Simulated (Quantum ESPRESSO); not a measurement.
Input and output of a self-consistent single point for Li₂Se (I4mm, 3 atoms in the cell) (Quantum ESPRESSO).

Level of theory: LDA (PZ), GBRV 1.5 ultrasoft (LDA) pseudopotentials (plane waves; Quantum ESPRESSO 7.5).

```yaml
crystal:
  lattice:
    - [0.00000, 2.98500, 2.98500]
    - [2.98500, 0.00000, 2.98500]
    - [2.98500, 2.98500, 0.00000]
  atoms:
    - { symbol: Li, position: [0.25000, 0.25000, 0.25000] }
    - { symbol: Li, position: [0.75000, 0.75000, 0.75000] }
    - { symbol: Se, position: [0.00838, 0.00838, 0.99162] }
```

Reference input (self-consistent single point, DFT, LDA (PZ), plane waves, GBRV 1.5 ultrasoft (LDA) pseudopotentials): ecutwfc = 40 Ry; ecutrho = 200 Ry; occupations = smearing; smearing = fermi-dirac; degauss = 0.000734986 Ry; potentials = {Li: li_lda_v1.4.uspp.F.UPF, Se: se_lda_v1.uspp.F.UPF}; K_POINTS = automatic 7 7 7 0 0 0; conv_thr = 1e-10 Ry; mixing_beta = 0.7. This run's input differs from it in these lines:

```diff
@@ -31,3 +31,3 @@
 K_POINTS automatic
-7 7 7  0 0 0
+21 21 21  0 0 0
 CELL_PARAMETERS alat
```

Output (repeated stretches shortened):

```
     Self-consistent Calculation

     iteration #  1     ecut=    40.00 Ry     beta= 0.70

     Threshold (ethr) on eigenvalues was too large:
     Diagonalizing with lowered threshold

     total energy              =     -72.06080903 Ry
     estimated scf accuracy    <       0.08010995 Ry

     iteration #  2     ecut=    40.00 Ry     beta= 0.70

     total energy              =     -72.06239693 Ry
     estimated scf accuracy    <       0.00424847 Ry

     iteration #  3     ecut=    40.00 Ry     beta= 0.70

     total energy              =     -72.06407198 Ry
     estimated scf accuracy    <       0.00007539 Ry

   [... 5 blocks of this kind left out ...]

     iteration #  9     ecut=    40.00 Ry     beta= 0.70

     total energy              =     -72.06415019 Ry
     estimated scf accuracy    <          3.0E-10 Ry

     iteration # 10     ecut=    40.00 Ry     beta= 0.70
     End of self-consistent calculation

     Number of k-points >= 100: set verbosity='high' to print the bands.

     the Fermi energy is     2.3816 ev

!    total energy              =     -72.06415019 Ry
     estimated scf accuracy    <          1.6E-11 Ry
     smearing contrib. (-TS)   =      -0.00000000 Ry
     internal energy E=F+TS    =     -72.06415019 Ry

     convergence has been achieved in  10 iterations

     Forces acting on atoms (cartesian axes, Ry/au):

     atom    1 type  1   force =     0.00000000    0.00000000    0.00310656
     atom    2 type  1   force =    -0.00000000    0.00000000    0.00310656
     atom    3 type  2   force =     0.00000000    0.00000000   -0.00621312

     Total force =     0.007609     Total SCF correction =     0.000000

          total   stress  (Ry/bohr**3)                   (kbar)     P=      -20.19
  -0.00013656   0.00000000   0.00000000          -20.09        0.00        0.00
   0.00000000  -0.00013656   0.00000000            0.00      -20.09        0.00
   0.00000000   0.00000000  -0.00013867            0.00        0.00      -20.40

   JOB DONE.
```

The run converged in 10 iterations. Against the reference run the free energy stays essentially unchanged (within 1 meV/atom), the pressure stays at -2.02 GPa, the largest force stays at 0.160 eV/Å and the gap on the mesh goes from 2.923 to 2.802 eV. The full log also holds: “c_bands:  4 eigenvalues not converged”. The full log also holds: “c_bands:  5 eigenvalues not converged”.

The starting cell has typed, rounded lattice constants, without a prior relaxation at this level. Its lattice was rescaled by up to half a per cent. One atom was moved a little off its site on purpose.

Cost on one core of a shared machine: roughly 4 min.
